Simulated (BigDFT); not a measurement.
A self-consistent single point of Bi4, rhombus (Bi₄) of charge -1.

```xyz
4

Bi    -1.5984     0.0000     0.0000
Bi     1.5984     0.0000     0.0000
Bi     0.0000     2.7685     0.0000
Bi     0.0000    -2.7685     0.0000
```
Charge -1, spin multiplicity 2.

Level of theory: PBE, Daubechies wavelet basis, HGH (Krack) norm-conserving potentials made for PBE, isolated boundary conditions (BigDFT 1.9.6).

BigDFT settings:

- basis: Daubechies wavelets
- dft.hgrids: 0.405 bohr
- dft.rmult: 8 9
- dft.ixc: PBE
- dft.qcharge: -1 e
- dft.nspin: 2
- dft.mpol: 1
- potentials: built-in HGH-K PBE
- boundary_conditions: free
- dft.gnrm_cv: 1e-04
- dft.itermax: 80
- dft.idsx: 6
- dft.nrepmax: 3

Results:

- Number of valence electrons = 21
- Number of orbitals = 11
- Size of the basis = 454308
- Number of SCF iterations = 21
- Grid steps along x, y, z = 80 × 91 × 65
- Total energy = -600.8393 eV
- Largest force (vector length) = 1.419 eV/Å
- Total moment = 1.00 μB
- Highest occupied level = -0.18 eV

Forces (eV/Å):
```tsv
atom	Fx	Fy	Fz
Bi1	0.465	0.000	0.000
Bi2	-0.465	0.000	0.000
Bi3	0.000	-1.418	0.000
Bi4	0.000	1.419	0.000
```

For comparison: a first run was changed to give this one (dft.rmult: 5 9 → 8 9; dft.qcharge: default → -1 e; dft.nspin: default → 2; dft.mpol: default → 1), and from it to this one the largest force goes from 1.521 to 1.419 eV/Å.

The grid can part forces that symmetry would make equal. Forces above 1 eV/Å remain at this geometry. The shape was built by hand and not relaxed. No other spin state was tried in this run.

Cost on one core: roughly 3 core-minutes.
